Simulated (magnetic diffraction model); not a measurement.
# Which magnetic order? Er2ZnCoS6

Space group P-1 (no. 2), a = 6.4730 Å, b = 6.5290 Å, c = 9.1500 Å, α = 89.73°, β = 88.72°, γ = 88.91°.

```
site  atom       x       y       z
  2i    Er  0.9974  0.5047  0.2531
  2i    Er  0.4960  0.9976  0.7428
  1e    Zn     1/2     1/2       0
  1b    Zn       0       0     1/2
  1a    Co       0       0       0
  1h    Co     1/2     1/2     1/2
  2i     S  0.4876  0.4409  0.7398
  2i     S  0.0069  0.9278  0.2468
  2i     S  0.7771  0.2633  0.0311
  2i     S  0.2944  0.7777  0.5360
  2i     S  0.7265  0.8013  0.9656
  2i     S  0.2238  0.2941  0.4615
```

The compound is invented for this exercise: a known structure type with other elements, its cell scaled to their sizes and not relaxed.

Only Er and Co are taken to order (form factors of Er3+ and Co4+); orders and moment sizes are assumed, and not adapted to the symmetry. Radiation: neutrons of λ = 2.52 Å, 3° to 45°; isotropic B of 0.11 Å² (Er), 0.2 Å² (Zn), 0.17 Å² (Co) and 0.23 Å² (S). Simulated constant-wavelength pattern: nuclear and magnetic terms add, the magnetic one as |2.695 fm × Σ f S⊥ exp(2πi Q·r) exp(−B s²)|², summed over all Q at one angle with the factor 1/(sin²θ cos θ). For a modulated order the moment at position r is S exp(−2πi k·r) + c.c., with S = m/2 for a sine wave of amplitude m and S = m(u + iv)/2 for moments turning in a plane, u and v being orthogonal unit vectors in it; the phase factor of the sum at Q = H + k is then exp(2πi H·r). Free-ion form factors, Sears's scattering lengths of 1992, no absorption; a label names one of the reflections at its angle. The strongest nuclear line in the range is 100, and lines under 0.2 are left out.

Above the ordering temperature:

```
2θ (°)     index      I
 15.83   (0 0 1)   14.8
 22.26   (0 1 0)    1.8
 22.46   (1 0 0)    1.3
 27.30   (1 0 1)   62.4
 27.38   (0 1 1)   74.4
 27.49  (0 1 -1)   70.8
 27.89  (1 0 -1)  100.0
 31.52   (1 1 0)   72.7
 31.98   (0 0 2)   82.0
 32.13  (1 -1 0)   80.5
 35.18   (1 1 1)    9.7
 35.74  (1 1 -1)    0.3
 35.83  (1 -1 1)    2.0
 36.20  (-1 1 1)   11.4
 39.00   (1 0 2)    0.8
 39.23   (0 1 2)    3.2
 39.40  (0 1 -2)    0.4
 39.86  (1 0 -2)    0.4
```

Below it (cell unchanged):

| 2θ (°) | I |
| --- | --- |
| 5.58 | 171678.0 |
| 15.83 | 14.8 |
| 16.68 | 19.8 |
| 16.92 | 19.6 |
| 22.26 | 1.8 |
| 22.46 | 1.3 |
| 22.90 | 646.9 |
| 23.42 | 887.3 |
| 27.30 | 62.4 |
| 27.38 | 74.4 |
| 27.49 | 70.8 |
| 27.75 | 12896.4 |
| 27.80 | 405.9 |
| 27.89 | 100.0 |
| 28.06 | 448.4 |
| 28.09 | 448.3 |
| 28.12 | 404.4 |
| 28.27 | 12622.5 |
| 31.52 | 72.7 |
| 31.87 | 20.2 |
| 31.98 | 82.0 |
| 32.13 | 80.5 |
| 32.16 | 359.4 |
| 32.36 | 7080.8 |
| 32.43 | 1.2 |
| 32.62 | 7067.2 |
| 32.71 | 14.3 |
| 32.80 | 494.1 |
| 35.18 | 9.7 |
| 35.74 | 0.3 |
| 35.83 | 2.0 |
| 35.85 | 9014.6 |
| 36.20 | 11.4 |
| 36.54 | 8738.2 |
| 39.00 | 0.8 |
| 39.10 | 15.8 |
(The table stops after 36 lines; 12 more lie at higher angle.)

**Question.** Find the propagation vector, then choose among these models:
A. a sine wave with moments along [001] (amplitudes given), 8 μB on Er and 4.08 μB on Co; signs + at (0.9974, 0.5047, 0.2531), + at (0.4960, 0.9976, 0.7428), + at (0.0026, 0.4953, 0.7469), + at (0.5040, 0.0024, 0.2572), − at (0, 0, 0), − at (1/2, 1/2, 1/2)
B. moments turning in the plane of [010] and [001], 8 μB on Er and 4.08 μB on Co; signs + at (0.9974, 0.5047, 0.2531), + at (0.4960, 0.9976, 0.7428), + at (0.0026, 0.4953, 0.7469), + at (0.5040, 0.0024, 0.2572), − at (0, 0, 0), − at (1/2, 1/2, 1/2)
C. a sine wave with moments along [100] (amplitudes given), 8 μB on Er and 4.08 μB on Co; signs + at (0.9974, 0.5047, 0.2531), + at (0.4960, 0.9976, 0.7428), + at (0.0026, 0.4953, 0.7469), + at (0.5040, 0.0024, 0.2572), − at (0, 0, 0), − at (1/2, 1/2, 1/2)
D. a sine wave with moments along [010] (amplitudes given), 8 μB on Er and 4.08 μB on Co; signs + at (0.9974, 0.5047, 0.2531), + at (0.4960, 0.9976, 0.7428), + at (0.0026, 0.4953, 0.7469), + at (0.5040, 0.0024, 0.2572), − at (0, 0, 0), − at (1/2, 1/2, 1/2)

The new lines index as (1/4 0 0) at 5.58°, (1/4 0 1) at 16.68°, (1/4 0 -1) at 16.92° and (3/4 0 1) at 22.90°, that is as H ± k with k = (1/4 0 0). Satellites come in pairs about each point of the reciprocal lattice.

Magnetic intensity, observed (below minus above) and for each model:

| 2θ (°) | index | observed | A | B | C | D |
| --- | --- | --- | --- | --- | --- | --- |
| 5.58 | (1/4 0 0) | 171678.0 | 85839.2 | 171678.0 | 73.5 | 85839.2 |
| 27.75 | (3/4 1 0) | 12896.4 | 9535.0 | 12896.4 | 6002.1 | 3361.5 |
| 28.27 | (3/4 -1 0) | 12622.5 | 9175.5 | 12622.5 | 5897.3 | 3447.2 |
| 32.36 | (1/4 0 2) | 7080.8 | 161.5 | 7080.8 | 6708.5 | 6919.4 |
| 32.62 | (1/4 0 -2) | 7067.2 | 259.5 | 7067.2 | 6603.4 | 6807.8 |
| 35.85 | (5/4 1 0) | 9014.6 | 5610.1 | 9014.6 | 2104.1 | 3404.6 |
| 36.54 | (5/4 -1 0) | 8738.2 | 5390.4 | 8738.2 | 2143.6 | 3347.9 |
| 39.85 | (7/4 0 0) | 3344.9 | 1672.4 | 3344.9 | 1.4 | 1672.4 |

Model B matches.

The structure used: k = (1/4 0 0), moments turning in the plane of [010] and [001], 8 μB on Er and 4.08 μB on Co; signs + at (0.9974, 0.5047, 0.2531), + at (0.4960, 0.9976, 0.7428), + at (0.0026, 0.4953, 0.7469), + at (0.5040, 0.0024, 0.2572), − at (0, 0, 0), − at (1/2, 1/2, 1/2).

[Logs are printed without paths, hosts, clocks, repeated set-up lines and the standing remarks that a program may print on its own settings, such as how far it seeks lower states.]
